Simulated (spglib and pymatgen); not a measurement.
## AsRhO4 in I4₁md

Space group I4₁md (No. 109); a = 6.347 Å, b = 6.347 Å, c = 5.956 Å, α = 90.00°, β = 90.00°, γ = 90.00°

```tsv
atom	site	symmetry	x	y	z
As	4a	2mm.	0.0000	0.0000	0.4947
Rh	4a	2mm.	0.0000	0.0000	0.0065
O	8b	.m.	0.3099	0.0000	0.4810
O	8b	.m.	0.3123	0.0000	0.0183
```

All O atoms are moved by 0.15 Å along [100], the rest is kept.

Problem. Give the symmetry of the changed crystal and its independent sites.

Solution. Monoclinic, point group m (order 2, from 8), Pearson symbol mS24. Sites in one of the equivalent settings:

Space group Cm (No. 8); a = 8.7040 Å, b = 6.3469 Å, c = 5.9562 Å, α = γ = 90.00°, β = 133.18°

```csv
atom,site,symmetry,x,y,z
As,2a,m,0.0000,0.5000,0.7447
As,2a,m,0.0000,0.0000,0.4947
Rh,2a,m,0.0000,0.5000,0.2565
Rh,2a,m,0.0000,0.0000,0.0065
O,4b,1,0.0236,0.1901,0.7547
O,2a,m,0.2138,0.5000,0.1948
O,2a,m,0.3335,0.0000,0.8146
O,4b,1,0.0236,0.1877,0.2920
O,2a,m,0.2113,0.5000,0.7297
O,2a,m,0.3359,0.0000,0.3542
```

The structure is the DFT-relaxed one (GGA, GGA+U or r2SCAN) of Materials Project entry mp-760507. By spglib and pymatgen, symprec 0.01 Å.
